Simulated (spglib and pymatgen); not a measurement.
Sm2Tc2O7: a form to analyse

Space group Fd-3m, origin choice 1 (No. 227); a = b = c = 10.366 Å, α = β = γ = 90.00°

```csv
atom,site,symmetry,x,y,z
Sm,16c,.-3m,0.1250,0.1250,0.1250
Tc,16d,.-3m,0.6250,0.6250,0.6250
O,48f,2.mm,0.0000,0.0000,0.2916
O,8a,-43m,0.0000,0.0000,0.0000
```

Question: Treat the ions as point charges Sm +3, Tc +4, O -2: what are the Madelung potentials and the lattice sum per formula unit?

Answer: Ewald energy -429.67 eV per Sm2Tc2O7 (-41457 kJ/mol). Potentials: Sm (16c) -30.91 V, Tc (16d) -43.55 V, O (48f) 23.44 V, O (8a) 22.11 V (zero of potential: the cell average). This is the point-charge term alone, without repulsion, polarisation or covalency.

Structure: Materials Project mp-558131, relaxed with DFT. Analysis: spglib and pymatgen, 0.01 Å.
